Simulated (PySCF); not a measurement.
In(F)(NH2)2 (FH4InN2), SMILES [NH2][In]([NH2])[F].

Coordinates come from a PBE0-D3(BJ)/def2-SVP optimisation. The def2 effective core potentials stand for the cores of In; spin–orbit coupling is left out. Other conformers were not sampled.

Method: PySCF with ωB97X/def2-TZVP.

The molecule is in vacuum.

**Question.** Estimate the frontier levels, gap, dipole moment and polarisability. (Estimate from the structure and the level; the computed values follow.)

**Answer.** 
```
Item                                                                                                            Value
---------------------------------------------------------------------------------------------  ----------------------
highest occupied level                                                                                       -9.84 eV
lowest empty level                                                                                            0.47 eV
orbital gap                                                                                                  10.31 eV
dipole moment                                                                                                  3.92 D
quadrupole, principal values (traceless, Buckingham form, about the centre of nuclear charge)   -7.81, 2.85, 4.96 D·Å
mean static polarisability                                                                       47.8 bohr³ (7.09 Å³)
polarisability, principal values                                                               37.3, 45.5, 60.7 bohr³
```
